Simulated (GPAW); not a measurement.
A self-consistent single point of HfC (I4mm, 2 atoms in the cell) with GPAW.

Level of theory: LDA (Perdew-Wang 92), real-space grid, GPAW PAW datasets LDA (gpaw-data 1.0.1) (GPAW).

The change in words: lattice scaled by 0.98; kpts: 6 6 6 → 12 12 12. Reference geometry:
```yaml
crystal:
  lattice:
    - [0.00000, 2.33160, 2.33160]
    - [2.33160, 0.00000, 2.33160]
    - [2.33160, 2.33160, 0.00000]
  atoms:
    - { symbol: Hf, position: [0.01072, 0.01072, 0.98928] }
    - { symbol: C, position: [0.50000, 0.50000, 0.50000] }
```

Reference input (self-consistent single point, DFT LDA (Perdew-Wang 92), real-space grid, GPAW PAW datasets LDA (gpaw-data 1.0.1)): mode = fd; h = 0.2 Å; xc = LDA; kpts = 6 6 6; mesh shift (steps) = 0 0 0; occupations.name = fermi-dirac; occupations.width = 0.1 eV; nbands = -6; convergence.density = 1e-05 e/electron; convergence.energy = 1e-05 eV/electron; symmetry.symmorphic = false; symmetry.tolerance = 0.0005. This run's input differs from it in these lines:

```diff
@@ -4,7 +4,7 @@
 atoms = Atoms(['Hf', 'C'],
-              cell=[[0.000000, 2.331600, 2.331600],
-                    [2.331600, 0.000000, 2.331600],
-                    [2.331600, 2.331600, 0.000000]],
-              positions=[[-0.000000, -0.000000, 0.049999],
-                         [2.331600, 2.331600, 2.331600]],
+              cell=[[0.000000, 2.284968, 2.284968],
+                    [2.284968, 0.000000, 2.284968],
+                    [2.284968, 2.284968, 0.000000]],
+              positions=[[-0.000000, -0.000000, 0.048999],
+                         [2.284968, 2.284968, 2.284968]],
               pbc=True)
@@ -14,3 +14,3 @@
             xc='LDA',
-            kpts={'size': (6, 6, 6), 'gamma': True},
+            kpts={'size': (12, 12, 12), 'gamma': True},
             occupations={'name': 'fermi-dirac', 'width': 0.1},
```

Log, with long lists cut:

```
     iter     time        total  log10-change:
                         energy   eigst   dens
iter:   1 --:--:--   -22.500398
iter:   2 --:--:--   -21.895355   -0.92  -0.85
iter:   3 --:--:--   -20.496293   -0.54  -0.92
iter:   4 --:--:--   -20.503357   -1.54  -1.46
iter:   5 --:--:--   -20.525130   -1.93  -1.55
iter:   6 --:--:--   -20.522332   -2.58  -2.23
iter:   7 --:--:--   -20.523234   -3.50  -2.66
iter:   8 --:--:--   -20.520299   -3.27  -2.60
iter:   9 --:--:--   -20.520280   -4.06  -3.29
iter:  10 --:--:--   -20.520309c  -4.55  -3.62
iter:  11 --:--:--   -20.520282c  -5.39  -3.36
iter:  12 --:--:--   -20.520302c  -4.83  -3.61
iter:  13 --:--:--   -20.520292c  -5.76  -3.50
iter:  14 --:--:--   -20.520297c  -6.39  -3.91
iter:  15 --:--:--   -20.520288c  -5.38  -3.75
iter:  16 --:--:--   -20.520288c  -6.46  -4.79
iter:  17 --:--:--   -20.520288c  -7.18  -4.69
iter:  18 --:--:--   -20.520288c  -8.00c -4.79
iter:  19 --:--:--   -20.520288c  -8.08c -4.93
iter:  20 --:--:--   -20.520288c  -8.47c -4.86
iter:  21 --:--:--   -20.520288c  -8.43c -4.99
iter:  22 --:--:--   -20.520288c  -9.62c -5.11c
Converged after 22 iterations.

Dipole moment: (-1.489959, -1.489959, -2.256244) |e|*Ang

Energy contributions relative to reference atoms: (reference = -410660.131026)

Kinetic:        +26.582255
Potential:      -26.389952
External:        +0.000000
XC:             -20.757821
Entropy (-ST):   -0.009238
Local:           +0.049848
SIC:             +0.000000
--------------------------
Free energy:    -20.524907
Extrapolated:   -20.520288

Showing only first 2 kpts
 Kpt  Band  Eigenvalues  Occupancy
  0     6     12.13836    0.00049
  0     7     12.28862    0.00011
  0     8     12.61237    0.00000
  0     9     12.83971    0.00000

  1     6     11.48633    0.28625
  1     7     11.60052    0.10124
  1     8     12.32309    0.00008
  1     9     13.68495    0.00000

Fermi level: 11.30737

No gap
No difference between direct/indirect transitions
Energy (eV): -20.520288

Forces in eV/Ang:
  0 Hf    0.00000   -0.00000   -0.43508
  1 C     0.00000    0.00000    0.43285
```

The run converged in 22 iterations. Against the reference run the free energy goes down by 26.7 meV/atom and the largest force goes from 0.316 to 0.435 eV/Å.

The starting cell has typed, rounded lattice constants, without a prior relaxation at this level. Its lattice was rescaled by up to half a per cent. One atom was moved a little off its site on purpose. For this run, on top of that: lattice scaled by 0.98.

Cost on one core of a shared machine: roughly 80 s.
